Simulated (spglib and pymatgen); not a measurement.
The cell below is in an arbitrary setting: basis, origin, orientation and order of atoms are not standard.

```cif
data_Cs8O19Ta6
_chemical_formula_sum 'Cs8 O19 Ta6'
_space_group_name_H-M_alt 'P 1'
_space_group_IT_number 1
_cell_length_a 9.93961
_cell_length_b 14.01411
_cell_length_c 9.96965
_cell_angle_alpha 90.000
_cell_angle_beta 59.900
_cell_angle_gamma 134.827
loop_
_space_group_symop_operation_xyz
  'x, y, z'
loop_
_atom_site_label
_atom_site_type_symbol
_atom_site_fract_x
_atom_site_fract_y
_atom_site_fract_z
_atom_site_occupancy
Cs1 Cs 0.26643 0.38909 0.25282 1
Cs2 Cs 0.26643 0.68749 0.25282 1
Cs3 Cs 0.53103 0.31979 0.82102 1
Cs4 Cs 0.66743 0.88799 0.42002 1
Cs5 Cs 0.53103 0.02139 0.82102 1
Cs6 Cs 0.93203 0.22189 0.98822 1
Cs7 Cs 0.66743 0.58959 0.42002 1
Cs8 Cs 0.93203 0.52029 0.98822 1
O1 O 0.92183 0.00579 0.88532 1
O2 O 0.09923 0.25199 0.62052 1
O3 O 0.45143 0.99099 0.53312 1
O4 O 0.74703 0.63879 0.70792 1
O5 O 0.92683 0.86849 0.44572 1
O6 O 0.92183 0.72619 0.88532 1
O7 O 0.70103 0.75559 0.18982 1
O8 O 0.35883 0.58449 0.79162 1
O9 O 0.27663 0.90359 0.35572 1
O10 O 0.45143 0.27059 0.53312 1
O11 O 0.49743 0.15379 0.05122 1
O12 O 0.57723 0.69369 0.96772 1
O13 O 0.83963 0.32489 0.44942 1
O14 O 0.62123 0.21569 0.27332 1
O15 O 0.27163 0.04089 0.79532 1
O16 O 0.27663 0.18319 0.35572 1
O17 O 0.09923 0.95469 0.62052 1
O18 O 0.74703 0.91839 0.70792 1
O19 O 0.09923 0.65739 0.62052 1
Ta1 Ta 0.67103 0.74059 0.72942 1
Ta2 Ta 0.09923 0.12199 0.62052 1
Ta3 Ta 0.52743 0.16879 0.51162 1
Ta4 Ta 0.09923 0.78739 0.62052 1
Ta5 Ta 0.88883 0.84949 0.93982 1
Ta6 Ta 0.30963 0.05989 0.30122 1
```

Task: Reduce this cell to its standard setting and name the space group.

Result: Tetragonal, point group 4/m, Pearson symbol tI66; the primitive cell holds 33 atoms. Sites, in one of the equivalent choices of origin:

Space group I4/m (No. 87); a = b = 9.9696 Å, c = 14.0141 Å, α = β = γ = 90.00°

| atom | site | symmetry | x | y | z |
|---|---|---|---|---|---|
| Cs | 16i | 1 | 0.0836 | 0.2841 | 0.3508 |
| Ta | 8h | m.. | 0.1052 | 0.2141 | 0.0000 |
| Ta | 4e | 4.. | 0.0000 | 0.0000 | 0.1673 |
| O | 8h | m.. | 0.1991 | 0.3702 | 0.0000 |
| O | 4e | 4.. | 0.0000 | 0.0000 | 0.2973 |
| O | 8h | m.. | 0.2610 | 0.0862 | 0.0000 |
| O | 16i | 1 | 0.0887 | 0.1761 | 0.1398 |
| O | 2a | 4/m.. | 0.0000 | 0.0000 | 0.0000 |

Coordinates from mp-542069 of the Materials Project (computed, not measured). Worked out with spglib and pymatgen to 0.01 Å.
